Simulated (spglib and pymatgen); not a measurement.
Space group R-3m, hexagonal axes (No. 166); a = b = 4.021 Å, c = 39.654 Å, α = β = 90.00°, γ = 120.00°

```
atom  site  symmetry       x       y       z
----  ----  --------  ------  ------  ------
Pr      3a       -3m  0.0000  0.0000  0.0000
Sm      6c        3m  0.0000  0.0000  0.2491
Sm      3b       -3m  0.0000  0.0000  0.5000
S       6c        3m  0.0000  0.0000  0.3770
S       6c        3m  0.0000  0.0000  0.1254
```

Q: Which lines does a powder of this crystal give with Mo Kα radiation (λ = 0.71073 Å)?

A: Simulated powder pattern, Mo Kα, λ = 0.71073 Å (kinematic, ideal powder, no thermal factors, no anomalous dispersion; the 30 strongest lines at most, above 1 %, up to 2θ = 45°):

```csv
2θ (°),I/Imax (%),hkl
12.35,19,(0 0 0 12)
12.42,55,(1 0 -1 4)
14.33,100,(0 1 -1 8)
20.27,39,(1 0 -1 16)
20.36,39,(1 1 -2 0)
23.81,11,(0 1 -1 20)
23.88,21,(1 1 -2 12)
23.92,10,(0 2 -2 4)
24.84,7.2,(0 0 0 24)
24.99,21,(2 0 -2 8)
28.89,14,(0 2 -2 16)
31.43,4.6,(1 0 -1 28)
31.52,4.6,(2 0 -2 20)
31.61,9.0,(2 1 -3 4)
32.33,19,(1 1 -2 24)
32.45,19,(1 2 -3 8)
35.44,7.1,(0 1 -1 32)
35.60,14,(2 1 -3 16)
35.66,7.1,(3 0 -3 0)
37.82,5.1,(1 2 -3 20)
37.87,5.0,(3 0 -3 12)+(0 3 -3 12)
41.22,4.3,(2 0 -2 32)
41.41,4.4,(2 2 -4 0)
43.17,3.3,(1 1 -2 36)
43.26,3.2,(2 1 -3 28)
43.37,3.2,(2 2 -4 12)
43.40,3.2,(1 3 -4 4)
43.77,3.5,(1 0 -1 40)
43.95,7.0,(3 0 -3 24)+(0 3 -3 24)
44.04,7.1,(3 1 -4 8)
```

Structure: Materials Project mp-1219738, relaxed with DFT. (spglib and pymatgen; tolerance 0.01 Å.)
